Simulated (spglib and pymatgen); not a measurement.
The cell below is in an arbitrary setting: basis, origin, orientation and order of atoms are not standard.

```
CELL_PARAMETERS angstrom
      0.00000    -5.49379     0.00000
     13.33228     5.49379     0.00000
      0.00000     0.00000     7.02271
ATOMIC_POSITIONS crystal
  Al 0.11807 0.59175 0.55880
  Al 0.61807 0.09175 0.34388
  Al 0.61661 0.59175 0.55880
  Al 0.81619 0.78987 0.05880
  Al 0.31473 0.78987 0.05880
  Al 0.31619 0.28987 0.84388
  Al 0.11661 0.09175 0.34388
  Al 0.81473 0.28987 0.84388
  Au 0.43421 0.65862 0.85344
  Au 0.22433 0.44874 0.79835
  Au 0.49859 0.22300 0.54924
  Au 0.20847 0.93288 0.29835
  Au 0.40964 0.63405 0.25989
  Au 0.99859 0.72300 0.35344
  Au 0.52316 0.24757 0.14279
  Au 0.70847 0.43288 0.60433
  Au 0.72433 0.94874 0.10433
  Au 0.02316 0.74757 0.75989
  Au 0.90964 0.13405 0.64279
  Au 0.93421 0.15862 0.04924
  Sr 0.80591 0.53032 0.04821
  Sr 0.12689 0.35130 0.35447
  Sr 0.62689 0.85130 0.54821
  Sr 0.30591 0.03032 0.85447
```

Task: Reduce this cell to its standard setting and name the space group.

Result: Orthorhombic, point group mmm, Pearson symbol oP24; the primitive cell holds 24 atoms. Sites, in one of the equivalent choices of origin:

Space group Pnma (No. 62); a = 13.3323 Å, b = 5.4938 Å, c = 7.0227 Å, α = β = γ = 90.00°

| atom | site | symmetry | x | y | z |
|---|---|---|---|---|---|
| Sr | 4c | .m. | 0.0895 | 0.7500 | 0.3469 |
| Al | 8d | 1 | 0.1509 | 0.0007 | 0.8575 |
| Au | 4c | .m. | 0.2178 | 0.2500 | 0.1521 |
| Au | 4c | .m. | 0.1932 | 0.2500 | 0.5585 |
| Au | 4c | .m. | 0.0079 | 0.2500 | 0.0970 |

Structure: Materials Project mp-1190136, relaxed with DFT. Analysis: spglib and pymatgen, 0.01 Å.
